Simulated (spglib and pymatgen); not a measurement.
```cif
data_K4Ni2O4
_chemical_formula_sum 'K4 Ni2 O4'
_space_group_name_H-M_alt 'I4/mmm'
_space_group_IT_number 139
_space_group_name_Hall '-I 4 2'
_cell_length_a 3.92367
_cell_length_b 3.92367
_cell_length_c 12.73973
_cell_angle_alpha 90.000
_cell_angle_beta 90.000
_cell_angle_gamma 90.000
loop_
_atom_site_label
_atom_site_type_symbol
_atom_site_symmetry_multiplicity
_atom_site_Wyckoff_symbol
_atom_site_fract_x
_atom_site_fract_y
_atom_site_fract_z
_atom_site_occupancy
K1 K 4 e 0.00000 0.00000 0.34559 1
Ni1 Ni 2 a 0.00000 0.00000 0.00000 1
O1 O 4 e 0.00000 0.00000 0.13271 1
```

Question: What layers does a cut along (100) meet, and what is the surface unit cell?

Answer: Surface mesh 3.924 Å × 12.740 Å, angle 90.0°, area 49.99 Å². The stacking repeats (up to a lateral shift) every 1.962 Å. Layers (atoms within 0.1 Å grouped), per mesh:

```json
[
 {"layer": "1", "height (Å)": "0.00", "atoms": "K2 Ni O2", "formal charge": "0", "gap to next (Å)": "1.96"}
]
```

With formal charges K +1, Ni +2, O -2: every layer is neutral, Tasker type I (non-polar).

The structure is the DFT-relaxed one (GGA, GGA+U or r2SCAN) of Materials Project entry mp-19252. Analysis: spglib and pymatgen, 0.01 Å.
